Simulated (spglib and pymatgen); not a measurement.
# LiBr: a form to analyse

```cif
data_Br2Li2
_chemical_formula_sum 'Li2 Br2'
_space_group_name_H-M_alt 'P63mc'
_space_group_IT_number 186
_space_group_name_Hall 'P 6c -2c'
_cell_length_a 4.13987
_cell_length_b 4.13987
_cell_length_c 6.69329
_cell_angle_alpha 90.000
_cell_angle_beta 90.000
_cell_angle_gamma 120.000
loop_
_atom_site_label
_atom_site_type_symbol
_atom_site_symmetry_multiplicity
_atom_site_Wyckoff_symbol
_atom_site_fract_x
_atom_site_fract_y
_atom_site_fract_z
_atom_site_occupancy
Li1 Li 2 b 0.33333 0.66667 0.37688 1
Br1 Br 2 b 0.66667 0.33333 0.49812 1
```

**Question.** With the formal charges Li +1, Br -1, give the electrostatic site potentials and the Ewald energy per formula unit.

**Answer.** Ewald energy -9.36 eV per LiBr (-903 kJ/mol). Potentials: Li (2b) -9.36 V, Br (2b) 9.36 V (zero of potential: the cell average). This is the point-charge term alone, without repulsion, polarisation or covalency.

The structure is the DFT-relaxed one (GGA, GGA+U or r2SCAN) of Materials Project entry mp-976280. Worked out with spglib and pymatgen to 0.01 Å.
